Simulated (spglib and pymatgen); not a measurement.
Space group Pnma (No. 62); a = 10.0564 Å, b = 6.6386 Å, c = 9.6842 Å, α = β = γ = 90.00°

| atom | site | symmetry | x | y | z |
|---|---|---|---|---|---|
| Cs | 4c | .m. | 0.1847 | 0.2500 | 0.4584 |
| Br | 4c | .m. | 0.3237 | 0.2500 | 0.1167 |
| Br | 4c | .m. | 0.1249 | 0.2500 | 0.9369 |
| Br | 4c | .m. | 0.0580 | 0.7500 | 0.2386 |

Q: Decompose the zone-centre vibrations into irreducible representations and say which are IR or Raman active.

A: Point group mmm, 16 atoms in the primitive cell, 48 modes. Γ = 8Ag + 4B1g + 8B2g + 4B3g + 4Au + 8B1u + 4B2u + 8B3u. Acoustic: B1u + B2u + B3u. IR active: 7B1u + 3B2u + 7B3u. Raman active: 8Ag + 4B1g + 8B2g + 4B3g. Silent: 4Au. (Labels as in phonopy's character tables, standard setting.)

Structure: Materials Project mp-27641, relaxed with DFT. (spglib and pymatgen; tolerance 0.01 Å.)
